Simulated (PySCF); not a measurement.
Homolysis of single bonds, series In F-NH2. Isolated molecules, 0 K electronic values unless said otherwise. One relaxed conformer stands for each flexible species; it need not be the lowest. Strings in code marks are SMILES.

The four lowest singlet excitations (Tamm–Dancoff). These are PBE-D3(BJ)/def2-TZVP // PBE0-D3(BJ)/def2-TZVP (PySCF) values and carry that method's errors. Excitations are Tamm–Dancoff values on a coarser integration grid. The basis has no diffuse functions, so Rydberg states are missing or too high.

```tsv
state	energy (eV)	wavelength (nm)	oscillator strength
S1	5.10	243	0.000
S2	5.13	242	0.000
S3	5.13	242	0.000
S4	5.15	241	0.035
```

### Question
Say which member gives these states.
(A) `[NH2][In]([NH2])[NH2]`
(B) `[F][In]([F])[F]`
(C) `[NH2][In]([NH2])[F]`
(D) `[NH2][In]([F])[F]`

### Answer
B, `[F][In]([F])[F]`
